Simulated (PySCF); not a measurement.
Gas-phase reaction: Al(CH3)3 + HNC + 6 C3H8 → Al(CH3)2NH2 + 5 C4H10 (isobutane)

Energies from PySCF, thermal terms from the rigid-rotor harmonic-oscillator model, ideal gas at 1 bar. † marks an energy on the PBE0/def2-TZVP geometry and frequencies; other levels use their own. MP2 and CCSD(T) freeze the core. 6-31G* has spherical d functions here. All species are closed-shell singlets. B3LYP is the form with VWN-RPA correlation. Methyl groups turn as free rotors in Al(CH3)3, Al(CH3)2NH2. Al(CH3)2NH2: computed as isolated molecules; such fragments, hydroxides, amides, oligomers or adducts are transient or little studied in the gas. MP2 isn't extrapolated to the basis-set limit; its ΔH°(298 K) is -317.0 kJ in def2-SVP and -326.1 kJ in def2-TZVPP. CCSD(T) isn't extrapolated to the basis-set limit. The harmonic model lacks anharmonicity and excited electronic states, which grow with temperature; levels with a mode under 35 cm⁻¹ are left out. Internal rotation in C3H8, C4H10 (isobutane) is treated as a harmonic vibration of one conformer, which makes the entropy rough.

```csv
level,"ΔE electronic, kJ","ΔH°(298 K), kJ","ΔS°(298 K), J/K","ΔG°(1600 K), kJ"
B3LYP/6-31G*,-284,-261,-355,280
B3LYP/def2-TZVP†,-266,-243,-355,298
CCSD(T)/def2-SVP†,-316,-294,-355,247
HF/def2-TZVP†,-231,-209,-355,332
MP2/def2-SVP†,-340,-317,-355,224
PBE/def2-TZVP†,-306,-283,-355,258
LDA/def2-TZVP†,-429,-406,-355,135
```
ΔH° is lowest at LDA/def2-TZVP† and highest at HF/def2-TZVP†. No reference value is set beside these.
